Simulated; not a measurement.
# What CeSnO3 (model cell, started as cubic perovskite with Ce in the octahedra) distorts into, part 2 of 3

Which phase does CeSnO3 (model cell, started as cubic perovskite with Ce in the octahedra) fall into along its unstable mode, and how much energy does it gain?

DFT PBEsol, scalar-relativistic, plane waves, PAW; PAW set soft_1.

So far, highest frequency on the path or at a solved wavevector (cm⁻¹): step 2 (response at finite wavevector) 763. Also lowest frequency on the path (cm⁻¹): step 2 -237.

The structure was built from a prototype and need not be the compound's stable phase.

**4. The mode frozen in, largest atomic shift 0.6 Å**

The atoms are moved along the unstable eigenvector, the largest shift by 0.6 Å, with the cell fixed.

The input, input.yaml:

```yaml
crystal:
  lattice:
    - [-4.366378742, 0.0, 0.0]
    - [0.0, -4.366378742, -4.366378742]
    - [0.0, -4.366378742, 4.366378742]
  atoms:
    - { symbol: Sn, position: [0.0, 0.5, 0.5] }
    - { symbol: Sn, position: [0.0, 0.0, 0.0] }
    - { symbol: Ce, position: [0.5, 0.0, 0.5] }
    - { symbol: Ce, position: [0.5, 0.5, 0.0] }
    - { symbol: O, position: [0.5, 0.3187068204, 0.3187068204] }
    - { symbol: O, position: [0.5, 0.6812931796, 0.6812931796] }
    - { symbol: O, position: [0.5, 0.1812931796, 0.8187068204] }
    - { symbol: O, position: [0.5, 0.8187068204, 0.1812931796] }
    - { symbol: O, position: [0.0, 0.0, 0.5] }
    - { symbol: O, position: [0.0, 0.5, 0.0] }
kpoints:
  mp_grid: { grid: [6, 4, 4] }
hamiltonian:
  xc: pbesol
  pseudopotentials: { kind: paw, paw: { folder: soft_1 }, xc_functional: pbe }
scf:
  occupations: { method: gaussian, width: 0.02 }
output:
  forces: true
  stress: true
  eigenvalues: true
```

Started as:

```console
$ dft run input.yaml --threads 8 --pin off --max-ram 16384MiB --backend cpu --events-out ev --progress --plain --runs-dir out
```

Numbers of over 12 decimals in the logs are rounded to 6 here.

Log:

```text
[...]
Crystal: 10 atoms, lattice volume = 166.492 Å³
Basis set: ecut = 420 eV, 3275 PW (Γ), exchange–correlation on 60×90×90 points (8 copies of the dense FFT grid, shifted against one another)
Bands: 63, of which v1, the nominal top of the filled ones, is band 44 counted from 1 (43 counted from 0)
Symmetry: 16 space group operations
[...]
k-points: 24 of 96
[...]
k-point 0: bands = [... 40 lower, 7.6025, 7.6025, 7.7548, 7.8381, 10.1692, 10.2974, 10.2974, 10.3141, ... 15 higher]
  k-point 1: bands = [... 40 lower, 7.3639, 7.7557, 7.7731, 7.8294, 10.2099, 10.3083, 10.3304, 10.3850, ... 15 higher]
  k-point 2: bands = [... 40 lower, 7.6192, 7.6192, 7.8060, 7.8060, 10.2756, 10.2756, 10.4831, 10.4831, ... 15 higher]
  k-point 23: bands = [... 40 lower, 7.7284, 7.7284, 8.1046, 8.1046, 9.8064, 9.8064, 10.3450, 10.3450, ... 15 higher]
[key lines of the parts left out:]
SCF converged after 10 iterations
Free energy (F): -28241.773659 eV
Fermi energy:    9.066444 eV
P = ⅓ Tr σ = -4.8238 GPa (-48.238 kbar)
```

Wall time 1.8 s (8 threads of Intel Xeon 6975P-C (Granite Rapids), shared host); peak memory 0.87 GiB; 11 s of CPU time.

This step gave:

- pressure: -4.824 GPa
- gap on the k-mesh: 1.250 eV
- energy from the undistorted cell: -130.2 meV/atom

The energy, extrapolated to zero smearing, is -130.17 meV/atom against the undistorted cell.

The run ends at a pressure of -4.82 GPa, with forces up to 0.39 eV/Å.

**5. Energy along the mode, all amplitudes (two of the runs are shown above)**

An imaginary frequency means negative curvature, so the energy should fall and then rise again as anharmonic terms take over.

Numbers from this step:

```
depth at the lowest point sampled  : 130.2 meV/atom
largest atomic shift at that point : 0.6 Å
```

Energy from the parent against largest atomic shift:

```
largest atomic shift (Å)  energy from the parent (meV/atom)
                   0.000                                  0
                   0.040                              -1.05
                   0.080                              -4.18
                   0.140                              -12.5
                   0.220                              -29.4
                   0.320                              -56.9
                   0.450                              -95.6
                   0.600                               -130
```

Displacement at unit largest shift by atom:

```
atom  x (Å)  y (Å)  z (Å)  size
 Sn1   0.00   0.00   0.00  0.00
 Sn2   0.00   0.00   0.00  0.00
 Ce3   0.00   0.00   0.00  0.00
 Ce4   0.00   0.00   0.00  0.00
  O5   0.00  -1.00   0.00  1.00
  O6   0.00   1.00   0.00  1.00
  O7   0.00   0.00   1.00  1.00
  O8   0.00   0.00  -1.00  1.00
  O9   0.00   0.00   0.00  0.00
 O10   0.00   0.00   0.00  0.00
```

The lowest of the steps tried is the last one, at 0.6 Å, 130 meV/atom below the parent; the bottom of the well need not coincide with a step.

**6. Relaxing from the distorted cell**

Starting from the lowest point found, all atoms and the cell are let go, so that strain and other modes of the same symmetry can join in.

Changes to input.yaml since step 4:

```diff
@@ -22,3 +22,3 @@
 scf:
-  occupations: { method: gaussian, width: 0.02 }
+  occupations: { method: fixed }
 output:
@@ -27 +27,6 @@
   eigenvalues: true
+relax:
+  adjacent_minimum: "off"
+  f_tol: 0.002
+  max_steps: 120
+  cell: { stress_tol: 0.03 }
```

Log:

```text
[...]
Crystal: 10 atoms, lattice volume = 166.492 Å³
Basis set: ecut = 420 eV, 3275 PW (Γ), exchange–correlation on 60×90×90 points (8 copies of the dense FFT grid, shifted against one another)
Bands: 54, of which v1, the nominal top of the filled ones, is band 44 counted from 1 (43 counted from 0)
Symmetry: 16 space group operations
[...]
k-points: 24 of 96
[...]
SCF iter   1: F=—  HF=-28245.911660 eV  |F-HF|=—  |Δ(HF+E_count)|=         —  Δρ=1.24e-1  dr2=4.32e1  ethr=3.10e-3  ⟨swp⟩=3.0  Hψ=4296  notcnv=0  defer=77
[...]
SCF iter  12: F=-28241.773659 eV  HF=-28241.773659 eV  |F-HF|=1.28e-8  |Δ(HF+E_count)|=   1.30e-7  Δρ=3.66e-6  dr2=3.05e-8  ethr=1.14e-10  ⟨swp⟩=13.5  Hψ=8290  notcnv=0
SCF 1 converged in 12 iterations: F = -28241.773659 eV  dr2 = 3.05e-8
[...]
relax step   1: F+E_penalty+E_count = -28241.77365869 eV  Δ(F+E_penalty+E_count) = +0.000e0 eV  max|allowed force component| = 3.892e-1 eV/Å  Δτ_max = 0.0000 Å  P = -4.824 GPa  Ω = 166.492 Å³  (12 SCF iters, dr2 threshold 1.00e-7 eV, accepted)
Crystal: 10 atoms, lattice volume = 151.082 Å³
Basis set: ecut = 420 eV, 2955 PW (Γ), exchange–correlation on 60×90×90 points (8 copies of the dense FFT grid, shifted against one another)
[...]
iter 1 solved again at ethr=1.75e-4 eV; its pass at ethr=3.10e-3 eV (dr2=1.54e-1 eV) is discarded
[...]
SCF iter   8: F=-28241.953602 eV  HF=-28241.953603 eV  |F-HF|=4.40e-7  |Δ(HF+E_count)|=   3.73e-6  Δρ=2.06e-5  dr2=7.25e-7  ethr=1.14e-9  ⟨swp⟩=15.9  Hψ=9055  notcnv=0
SCF 2 converged in 8 iterations: F = -28241.953602 eV  dr2 = 7.25e-7
[...]
relax step   2: F+E_penalty+E_count = -28241.95360209 eV  Δ(F+E_penalty+E_count) = -1.799e-1 eV  max|allowed force component| = 2.233e-1 eV/Å  Δτ_max = 0.1950 Å  P = +5.143 GPa  Ω = 151.082 Å³  energy of the carried Pulay correction = +2.788e-2 eV  (8 SCF iters, dr2 threshold 1.00e-6 eV, accepted)
Crystal: 10 atoms, lattice volume = 158.044 Å³
Basis set: ecut = 420 eV, 3083 PW (Γ), exchange–correlation on 60×90×90 points (8 copies of the dense FFT grid, shifted against one another)
[...]
SCF iter   8: F=-28242.053648 eV  HF=-28242.053648 eV  |F-HF|=2.84e-8  |Δ(HF+E_count)|=   9.43e-7  Δρ=5.27e-6  dr2=4.44e-8  ethr=1.14e-9  ⟨swp⟩=14.0  Hψ=8254  notcnv=0
SCF 3 converged in 8 iterations: F = -28242.053648 eV  dr2 = 4.44e-8
relax step   3: F+E_penalty+E_count = -28242.05364764 eV  Δ(F+E_penalty+E_count) = -1.000e-1 eV  max|allowed force component| = 8.321e-2 eV/Å  Δτ_max = 0.0753 Å  P = -0.215 GPa  Ω = 158.044 Å³  energy of the carried Pulay correction = +1.496e-2 eV  (8 SCF iters, dr2 threshold 1.00e-6 eV, accepted)
[...]
relax step   4: F+E_penalty+E_count = -28242.05905895 eV  Δ(F+E_penalty+E_count) = -5.411e-3 eV  max|allowed force component| = 1.079e-2 eV/Å  Δτ_max = 0.0166 Å  P = +0.026 GPa  Ω = 157.439 Å³  energy of the carried Pulay correction = +1.606e-2 eV  (6 SCF iters, dr2 threshold 4.33e-7 eV, accepted)
[...]
relax step   5: F+E_penalty+E_count = -28242.05948345 eV  Δ(F+E_penalty+E_count) = -4.245e-4 eV  max|allowed force component| = 6.999e-3 eV/Å  Δτ_max = 0.0039 Å  P = +0.009 GPa  Ω = 157.366 Å³  energy of the carried Pulay correction = +1.619e-2 eV  (6 SCF iters, dr2 threshold 1.64e-7 eV, accepted)
[...]
relax step   6: F+E_penalty+E_count = -28242.05969181 eV  Δ(F+E_penalty+E_count) = -2.084e-4 eV  max|allowed force component| = 5.966e-3 eV/Å  Δτ_max = 0.0013 Å  P = +0.042 GPa  Ω = 157.298 Å³  energy of the carried Pulay correction = +1.631e-2 eV  (6 SCF iters, dr2 threshold 5.40e-8 eV, accepted)
[...]
relax step   7: F+E_penalty+E_count = -28242.05962516 eV  Δ(F+E_penalty+E_count) = +6.665e-5 eV  max|allowed force component| = 8.929e-5 eV/Å  Δτ_max = 0.0007 Å  P = +0.000 GPa  Ω = 157.350 Å³  energy of the carried Pulay correction = +1.622e-2 eV  (6 SCF iters, dr2 threshold 1.11e-8 eV, accepted)
[...]
relax step   8: F+E_penalty+E_count = -28242.04863567 eV  Δ(F+E_penalty+E_count) = +1.099e-2 eV  max|allowed force component| = 2.559e-4 eV/Å  Δτ_max = 0.0000 Å  P = -0.143 GPa  Ω = 157.350 Å³  stress off target by 1.65e-1 GPa  SCF on the basis re-selected at this cell (its energy is not comparable with the rows above)  (7 SCF iters)
[...]
relax step   9: F+E_penalty+E_count = -28242.04910830 eV  Δ(F+E_penalty+E_count) = -4.726e-4 eV  max|allowed force component| = 1.850e-4 eV/Å  Δτ_max = 0.0010 Å  P = -0.001 GPa  Ω = 157.151 Å³  energy of the carried Pulay correction = +3.644e-4 eV  (6 SCF iters, dr2 threshold 6.78e-8 eV, accepted)
[...]
SCF iter   7: F=-28242.048646 eV  HF=-28242.048646 eV  |F-HF|=7.28e-12  |Δ(HF+E_count)|=  2.91e-11  Δρ=6.75e-8  dr2=5.70e-12  ethr=1.00e-12  ⟨swp⟩=12.4  Hψ=6949  notcnv=0
SCF 10 converged in 7 iterations: F = -28242.048646 eV  dr2 = 5.70e-12
relax step  10: F+E_penalty+E_count = -28242.04864599 eV  Δ(F+E_penalty+E_count) = +4.623e-4 eV  max|allowed force component| = 1.744e-4 eV/Å  Δτ_max = 0.0000 Å  P = -0.004 GPa  Ω = 157.151 Å³  stress off target by 4.76e-3 GPa  SCF on the basis re-selected at this cell (its energy is not comparable with the rows above)  (7 SCF iters)
[...]
SCF converged after 7 iterations
Free energy (F): -28242.048646 eV
[...]
Internal energy: -28242.048646 eV  (E = F + TS)
E sigma→0 (E₀):  -28242.048646 eV
Fermi energy:    9.533484 eV
[...]
--- Forces (eV/Å), atoms counted from 1 ---
  atom   1  Sn     0.00000000    -0.00000000     0.00000000
  atom   2  Sn     0.00000000    -0.00000000     0.00000000
  atom   3  Ce    -0.00000000    -0.00000000     0.00000000
  atom   4  Ce    -0.00000000     0.00000000    -0.00000000
  atom   5  O      0.00000000    -0.00017441    -0.00000000
  atom   6  O     -0.00000000     0.00017441     0.00000000
  atom   7  O      0.00000000    -0.00000000     0.00017441
  atom   8  O     -0.00000000     0.00000000    -0.00017441
  atom   9  O     -0.00000000    -0.00000000    -0.00000000
  atom  10  O      0.00000000    -0.00000000    -0.00000000
  max |Σ_I F_I| component: 6.51e-19 eV/Å
--- Stress (GPa, compression-positive) ---
       -0.003036      -0.000000       0.000000
       -0.000000      -0.004765       0.000000
        0.000000       0.000000      -0.004765
  P = ⅓ Tr σ = -0.0042 GPa (-0.042 kbar)
--- Band table (eV; the first three rows and the last of 24) ---
  k-point 0: bands = [... 40 lower, 8.3259, 8.3259, 8.4996, 8.5704, 11.0264, 11.1707, 11.1822, 11.1822, ... 6 higher]
  k-point 1: bands = [... 40 lower, 8.3247, 8.5163, 8.5178, 8.5654, 11.0654, 11.1653, 11.2306, 11.2519, ... 6 higher]
  k-point 2: bands = [... 40 lower, 8.5197, 8.5197, 8.5484, 8.5484, 11.1308, 11.1308, 11.3398, 11.3398, ... 6 higher]
  k-point 23: bands = [... 40 lower, 8.5305, 8.5305, 9.2297, 9.2297, 10.5812, 10.5812, 11.1977, 11.1977, ... 6 higher]
--- Relaxed structure (8 steps of the walk, 8 accepted, 2 SCFs on fresh bases) ---
  F+E_penalty+E_count = -28242.04864599 eV   max|allowed force component| = 1.744e-4 eV/Å   (the final SCF, on the basis selected at the relaxed cell)
  cell:  # Å, volume = 157.1510 Å³
    - [-4.361643, 0, 0]
    - [0, -4.244422, -4.244422]
    - [0, -4.244422, 4.244422]
  atoms:
    - { symbol: Sn, position: [0, 0.500000, 0.500000] }
    - { symbol: Sn, position: [0, 3.128667525314128e-19, -3.128667525314128e-19] }
    - { symbol: Ce, position: [0.5, 0.0, 0.500000] }
    - { symbol: Ce, position: [0.5, 0.500000, 0.0] }
    - { symbol: O, position: [0.5, 0.334805, 0.334805] }
    - { symbol: O, position: [0.5, 0.665195, 0.665195] }
    - { symbol: O, position: [0.5, 0.165195, 0.834805] }
    - { symbol: O, position: [0.5, 0.834805, 0.165195] }
    - { symbol: O, position: [0, 0.0, 0.500000] }
    - { symbol: O, position: [0, 0.500000, 0.0] }
```

It took 19 s on 8 threads; peak memory 0.89 GiB.

Relaxation path:

```
step  energy less that of the first step (eV)  largest force component (eV/Å)  pressure (GPa)  volume (Å³)
   1                                   0.0000                          0.3892           -4.82       166.49
   2                                  -0.1799                          0.2233            5.14       151.08
   3                                  -0.2800                          0.0832           -0.21       158.04
   4                                  -0.2854                          0.0108            0.03       157.44
   5                                  -0.2858                          0.0070            0.01       157.37
   6                                  -0.2860                          0.0060            0.04       157.30
   7                                  -0.2860                          0.0001            0.00       157.35
  8*                                  -0.2750                          0.0003           -0.14       157.35
   9                                  -0.2754                          0.0002            0.00       157.15
 10*                                  -0.2750                          0.0002            0.00       157.15
```

Relaxation steps marked * repeat the geometry before them on a plane-wave basis chosen anew for their cell, so energy and pressure can jump there.

The run keeps the 16 symmetry operations that it works with, so distortions that break them were not tested.

```
     cell as run  before  after  change
           a (Å)   4.366  4.362  -0.1 %
           b (Å)   6.175  6.003  -2.8 %
           c (Å)   6.175  6.003  -2.8 %
volume (Å³/atom)   16.65  15.72  -5.6 %
```

The atoms that moved most (Å, as changes of fractional coordinates times the final cell):

```
atom     dx      dy      dz  length
  O6  0.000   0.137   0.000   0.137
  O5  0.000  -0.137   0.000   0.137
  O8  0.000   0.000  -0.137   0.137
  O7  0.000   0.000   0.137   0.137
```

Numbers from this step:

```
pressure          : -0.004189 GPa
gap on the k-mesh : 1.048 eV
volume per atom   : 15.72 Å³
```

The distorted start has space group P4/mbm; the relaxation ends in P4/mbm.

**7. The new phase in its own primitive cell**

The relaxed structure is symmetrised, reduced to its primitive cell and relaxed tightly, as its phonons need.

The input, input.yaml:

```yaml
crystal:
  lattice:
    - [6.0025189327, 0.0, 0.0]
    - [0.0, 6.0025189327, 0.0]
    - [0.0, 0.0, 4.3616427564]
  atoms:
    - { symbol: Sn, position: [0.5, 0.0, 0.0] }
    - { symbol: Sn, position: [0.0, 0.5, 0.0] }
    - { symbol: Ce, position: [0.0, 0.0, 0.5] }
    - { symbol: Ce, position: [0.5, 0.5, 0.5] }
    - { symbol: O, position: [0.3348045446, 0.8348045446, 0.5] }
    - { symbol: O, position: [0.6651954554, 0.1651954554, 0.5] }
    - { symbol: O, position: [0.1651954554, 0.3348045446, 0.5] }
    - { symbol: O, position: [0.8348045446, 0.6651954554, 0.5] }
    - { symbol: O, position: [0.0, 0.0, 0.0] }
    - { symbol: O, position: [0.5, 0.5, 0.0] }
kpoints:
  mp_grid: { grid: [6, 6, 6] }
hamiltonian:
  xc: pbesol
  pseudopotentials: { kind: paw, paw: { folder: soft_1 }, xc_functional: pbe }
scf:
  occupations: { method: fixed }
output:
  forces: true
  stress: true
  eigenvalues: true
relax:
  adjacent_minimum: "off"
  f_tol: 0.001
  max_steps: 60
  cell: { stress_tol: 0.01 }
```

Log:

```text
[...]
Crystal: 10 atoms, lattice volume = 157.151 Å³
Basis set: ecut = 420 eV, 3075 PW (Γ), exchange–correlation on 90×90×60 points (8 copies of the dense FFT grid, shifted against one another)
Bands: 54, of which v1, the nominal top of the filled ones, is band 44 counted from 1 (43 counted from 0)
Symmetry: 16 space group operations
[...]
k-points: 40 of 216
[...]
atoms:
    - { symbol: Sn, position: [0.5, 0, 0.0] }
    - { symbol: Sn, position: [0, 0.5, 0.0] }
    - { symbol: Ce, position: [0, 0, 0.5] }
    - { symbol: Ce, position: [0.5, 0.5, 0.5] }
    - { symbol: O, position: [0.334833, 0.834833, 0.5] }
    - { symbol: O, position: [0.665167, 0.165167, 0.5] }
    - { symbol: O, position: [0.165167, 0.334833, 0.5] }
    - { symbol: O, position: [0.834833, 0.665167, 0.5] }
    - { symbol: O, position: [0, 0, 0.0] }
    - { symbol: O, position: [0.5, 0.5, 0.0] }
[key lines of the parts left out:]
SCF converged after 7 iterations
Free energy (F): -28242.049660 eV
Fermi energy:    9.534854 eV
P = ⅓ Tr σ = 0.0004 GPa (0.004 kbar)
```

Run time: 10 s. Hardware: 8 threads; peak memory 0.93 GiB; 68 s of CPU time.

Little changed from the start: no atom moved by 0.005 Å and no cell edge by 0.1 %.

Numbers from this step:

| Item | Value |
| --- | --- |
| pressure | 3.74e-4 GPa |
| volume per atom | 15.71 Å³ |
| direct gap on mesh | 1.352 eV |

The largest force component left is 0.42 meV/Å and the pressure is 0.000 GPa, within the tolerances set. The cell now holds 15.71 Å³/atom.

(Part 2 of 3 ends here.)

[Logs are printed without paths, hosts, clocks, repeated set-up lines and the standing remarks that a program may print on its own settings, such as how far it seeks lower states.]

[Hosts, paths, dates, database ids (printed as entryN), source tags and the programs' standing remarks are cut or masked in the printed files.]
